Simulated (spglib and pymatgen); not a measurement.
This cell was written in a non-standard basis with a shifted origin.

```cif
data_O12Sc4Sm4
_chemical_formula_sum 'O12 Sc4 Sm4'
_space_group_name_H-M_alt 'P 1'
_space_group_IT_number 1
_cell_length_a 9.85265
_cell_length_b 5.52627
_cell_length_c 7.99987
_cell_angle_alpha 46.307
_cell_angle_beta 115.118
_cell_angle_gamma 90.000
loop_
_space_group_symop_operation_xyz
  'x, y, z'
loop_
_atom_site_label
_atom_site_type_symbol
_atom_site_fract_x
_atom_site_fract_y
_atom_site_fract_z
_atom_site_occupancy
O1 O 0.80583 0.48706 0.89874 1
O2 O 0.99401 0.96180 0.73673 1
O3 O 0.61765 0.33816 0.36037 1
O4 O 0.49401 0.46624 0.84269 1
O5 O 0.11765 0.23220 0.96633 1
O6 O 0.99401 0.57220 0.23673 1
O7 O 0.30583 0.31734 0.30432 1
O8 O 0.11765 0.84260 0.46633 1
O9 O 0.61765 0.94856 0.86037 1
O10 O 0.30583 0.08148 0.80432 1
O11 O 0.49401 0.85584 0.34269 1
O12 O 0.80583 0.72292 0.39874 1
Sc1 Sc 0.05583 0.40220 0.60153 1
Sc2 Sc 0.55583 0.90220 0.60153 1
Sc3 Sc 0.05583 0.40220 0.10153 1
Sc4 Sc 0.55583 0.90220 0.10153 1
Sm1 Sm 0.80583 0.22917 0.29191 1
Sm2 Sm 0.30583 0.60993 0.41115 1
Sm3 Sm 0.30583 0.57523 0.91115 1
Sm4 Sm 0.80583 0.19447 0.79191 1
```

**Question.** Find the space group, the conventional cell and the occupied Wyckoff positions.

**Answer.** Orthorhombic, point group mmm, Pearson symbol oP20; the primitive cell holds 20 atoms. Sites, in one of the equivalent choices of origin:

Space group Pnma (No. 62); a = 5.7843 Å, b = 7.9760 Å, c = 5.5263 Å, α = β = γ = 90.00°

```json
[
 {"atom": "Sm", "site": "4c", "symmetry": ".m.", "x": "0.4404", "y": "0.2500", "z": "0.4827"},
 {"atom": "Sc", "site": "4b", "symmetry": "-1", "x": "0.0000", "y": "0.0000", "z": "0.5000"},
 {"atom": "O", "site": "4c", "symmetry": ".m.", "x": "0.0472", "y": "0.2500", "z": "0.6179"},
 {"atom": "O", "site": "8d", "symmetry": "1", "x": "0.1970", "y": "0.0618", "z": "0.1948"}
]
```

Structure: Materials Project mp-31118, relaxed with DFT. Analysis: spglib and pymatgen, 0.01 Å.
